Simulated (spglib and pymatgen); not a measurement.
ErAl3(BO3)4: one structure

Space group R32, hexagonal axes (No. 155); a = 9.346 Å, b = 9.346 Å, c = 7.287 Å, α = 90.00°, β = 90.00°, γ = 120.00°

```tsv
atom	site	symmetry	x	y	z
Er	3a	32	0.0000	0.0000	0.0000
Al	9d	.2	0.0000	0.4444	0.0000
B	3b	32	0.0000	0.0000	0.5000
B	9e	.2	0.4433	0.4433	0.5000
O	9e	.2	0.8512	0.8512	0.5000
O	9e	.2	0.5919	0.5919	0.5000
O	18f	1	0.1830	0.2156	0.1867
```

Question: List the spots of the zero-order Laue zone for the beam along [011].

Answer: one of each Friedel pair, out to 0.76 1/Å (kinematic intensities, thin crystal, no double diffraction; above 0.5 % of the strongest):

```
hkl     g (1/Å)  d (Å)  I (%)
------  -------  -----  -----
0 1 -1    0.185  5.416    6.0
3 -1 1    0.355  2.821     12
0 2 -2    0.369  2.708    100
300       0.371  2.698   10.0
3 -2 2    0.427  2.343     13
3 1 -1    0.466  2.145     14
3 -3 3    0.554  1.805    3.9
0 3 -3    0.554  1.805    7.8
3 2 -2    0.604  1.654    9.8
6 -1 1    0.701  1.426    9.5
3 -4 4    0.707  1.415    7.3
6 -2 2    0.709  1.410    5.7
0 4 -4    0.739  1.354    9.2
600       0.741  1.349     11
6 -3 3    0.763  1.311    5.2
3 3 -3    0.763  1.311    5.2
```

Structure: Materials Project mp-1106277, relaxed with DFT. Worked out with spglib and pymatgen to 0.01 Å.
